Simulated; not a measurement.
Consider InSe/InSe (GaSe type multilayer).

The cell holds 8 atoms: 4 In and 4 Se. Cell: a = 3.954 Å, b = 3.954 Å, c = 50.300 Å, α = 90.0°, β = 90.0°, γ = 120.0°. Regions: layer 1 (InSe), 4 atoms (2 In and 2 Se); layer 2 (InSe), 4 atoms (2 In and 2 Se). Vacuum lies along c.

```xyz
8
Lattice="3.9536 0.0000 0.0000 -1.9768 3.4239 0.0000 0.0000 0.0000 50.3000" Properties=species:S:1:pos:R:3
In    0.0000    2.2826   22.4382
In    0.0000    2.2826   19.6855
Se    1.9768    1.1413   23.7330
Se    1.9768    1.1413   18.3873
In    1.9768    1.1413   30.6145
In    1.9768    1.1413   27.8618
Se    0.0000    2.2826   31.9127
Se    0.0000    2.2826   26.5670
```

The structure was relaxed with PBEsol-D3(BJ). In the band run's own cell and settings the largest force is 0.06 eV/Å. The runs that relaxed it are not among those shown. PAW set soft_2, made with PBE.

Gaps computed with an electronic-structure code without a self-energy: PBEsol 1.18 eV, PBEsol+SOC 1.16 eV and HSE06 2.02 eV.

Question: Estimate the G0W0@PBEsol gap with 6×6×1 mesh, 905 empty bands, screening to 70 eV, default PAW files.

About 2.11 eV: on its mesh the run moves the gap from 1.23 eV by +0.92 eV, and the mesh misses the edges by 0.05 eV. Among the scalar-relativistic levels given, HSE06 is nearest (−0.09 eV). Bands and cutoff are finite, so the gap is not at the basis limit. The miss can reach some tenths of an eV and take either sign; the mesh is an error of its own. The mesh in the plane is coarse for a sheet; gap and any exciton binding can still move on denser ones. The many-body steps are scalar-relativistic: spin-orbit coupling is not in them.

Measured cost of this study's runs, whether or not they are used above (InSe, 8 atoms, k-mesh 6×6×1, cutoff 420 eV), all on 1 × NVIDIA H100 80GB HBM3 (shared by up to 6 runs) with 3 threads of AMD EPYC 7R13 (Zen 3), shared host:

| run | level | empty bands | screening cutoff | frequencies | wall time |
| --- | --- | --- | --- | --- | --- |
| SCF and bands | PBEsol | – | – | – | 9.1 s |
| G0W0 | PBEsol | 905 | 70 eV | contour deformation | 1.7 min |
| SCF and bands | HSE06 | – | – | – | 1.9 min |
| SCF and bands | PBEsol, spin-orbit | – | – | – | 15 s |

[Paths, hosts, dates, memory and timing lines, banners, echoed tables and standing remarks are left out of the program output.]

[Logs are printed without paths, hosts, clocks, repeated set-up lines and the standing remarks that a program may print on its own settings, such as how far it seeks lower states.]

[Runs of the session that timed out or met a known fault of the program may be left out.]

[Cells called generated may have been cut or substituted from an entry of the Crystallography Open Database or the Materials Project.]

[Hosts, paths, dates, database ids (printed as entryN), source tags and the programs' standing remarks are cut or masked in the printed files.]
